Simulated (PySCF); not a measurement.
Gas-phase reaction: 4 SiH2 + Si(NH2)4 = SiH4 + 4 HSiNH2

Method: PySCF energies (xtb for GFN2) plus ideal-gas RRHO corrections (1 bar). † marks an energy on the PBE0/def2-TZVP geometry and frequencies; other levels use their own. MP2 and CCSD(T) freeze the core. 6-31G* has spherical d functions here. All species are closed-shell singlets. B3LYP is the form with VWN-RPA correlation. Si(NH2)4, HSiNH2: computed as isolated molecules; such fragments, hydroxides, amides, oligomers or adducts are transient or little studied in the gas. MP2 isn't extrapolated to the basis-set limit; its ΔH°(298 K) is -274.1 kJ in def2-SVP and -241.6 kJ in def2-TZVPP. CCSD(T) isn't extrapolated to the basis-set limit. The harmonic model lacks anharmonicity and excited electronic states, which grow with temperature; levels with a mode under 35 cm⁻¹ are left out. Internal rotation in Si(NH2)4, HSiNH2 is treated as a harmonic vibration of one conformer, which makes the entropy rough.

ΔH° and ΔS° at 298 K: B3LYP/6-31G* -281 kJ, 22 J/K; CCSD(T)/def2-SVP† -262 kJ, 20 J/K; GFN2-xTB -159 kJ, 26 J/K; HF/def2-TZVP† -197 kJ, 20 J/K; M06-2X/def2-TZVP† -229 kJ, 20 J/K; MP2/def2-SVP† -274 kJ, 20 J/K.

Task: With the heat capacities included, give log10 K (1 bar) at 600, 1000, 1400, 1600, 2000 K from B3LYP/6-31G*, CCSD(T)/def2-SVP†, GFN2-xTB, HF/def2-TZVP†, M06-2X/def2-TZVP†, MP2/def2-SVP†.

Result: 
```
T (K)  B3LYP/6-31G*  CCSD(T)/def2-SVP†  GFN2-xTB  HF/def2-TZVP†  M06-2X/def2-TZVP†  MP2/def2-SVP†
-----  ------------  -----------------  --------  -------------  -----------------  -------------
600            25.3               23.5      15.0           17.9               20.7           24.6
1000           15.1               14.0       9.4           10.7               12.3           14.7
1400           10.7                9.9       6.9            7.5                8.7           10.4
1600            9.4                8.6       6.1            6.5                7.6            9.0
2000            7.4                6.8       5.1            5.1                5.9            7.1
```
